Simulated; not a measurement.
# GaAs in P4₂/mnm

Space group P4₂/mnm (No. 136); a = b = 7.023 Å, c = 4.062 Å, α = β = γ = 90.00°

```csv
atom,site,symmetry,x,y,z
Ga,4g,m.2m,0.1761,0.1761,0.5000
As,4f,m.2m,0.3182,0.3182,0.0000
```

In the conventional cell, repeated periodically, the Ga atom at (0.1761, 0.1761, 0.5000) of the first cell is removed; no atom relaxes.

Q: What space group results, and how do the sites split?

A: Orthorhombic, point group mm2 (order 4, from 16), Pearson symbol oS14. Sites in one of the equivalent settings:

Space group Amm2 (No. 38); a = 4.0616 Å, b = c = 9.9323 Å, α = β = γ = 90.00°

| atom | site | symmetry | x | y | z |
|---|---|---|---|---|---|
| Ga | 4d | m.. | 0.0000 | 0.3239 | 0.0000 |
| Ga | 2b | mm2 | 0.5000 | 0.5000 | 0.3239 |
| As | 2a | mm2 | 0.0000 | 0.0000 | 0.3182 |
| As | 2a | mm2 | 0.0000 | 0.0000 | 0.6818 |
| As | 4e | m.. | 0.5000 | 0.3182 | 0.5000 |

Cell and atoms are relaxed ones (PBE, not spin-polarised, no dispersion term). These elements were put into this structure type; it need not be a real phase. Analysis: spglib and pymatgen, 0.01 Å.
